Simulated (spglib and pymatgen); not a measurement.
```cif
data_Al8Ho4Ni4
_chemical_formula_sum 'Ho4 Al8 Ni4'
_space_group_name_H-M_alt 'Cmcm'
_space_group_IT_number 63
_space_group_name_Hall '-C 2c 2'
_cell_length_a 4.01477
_cell_length_b 10.13669
_cell_length_c 6.83437
_cell_angle_alpha 90.000
_cell_angle_beta 90.000
_cell_angle_gamma 90.000
loop_
_atom_site_label
_atom_site_type_symbol
_atom_site_symmetry_multiplicity
_atom_site_Wyckoff_symbol
_atom_site_fract_x
_atom_site_fract_y
_atom_site_fract_z
_atom_site_occupancy
Ho1 Ho 4 c 0.00000 0.06014 0.75000 1
Al1 Al 8 f 0.00000 0.65913 0.05463 1
Ni1 Ni 4 c 0.00000 0.21556 0.25000 1
```

**Question.** How many optical modes are there at Γ, of which symmetry, and which show in IR and Raman spectra?

**Answer.** Point group mmm, 8 atoms in the primitive cell, 24 modes. Γ = 4Ag + 3B1g + B2g + 4B3g + Au + 4B1u + 4B2u + 3B3u. Acoustic: B1u + B2u + B3u. IR active: 3B1u + 3B2u + 2B3u. Raman active: 4Ag + 3B1g + B2g + 4B3g. Silent: Au. (Labels as in phonopy's character tables, standard setting.)

The structure is the DFT-relaxed one (GGA, GGA+U or r2SCAN) of Materials Project entry mp-16503. (spglib and pymatgen; tolerance 0.01 Å.)
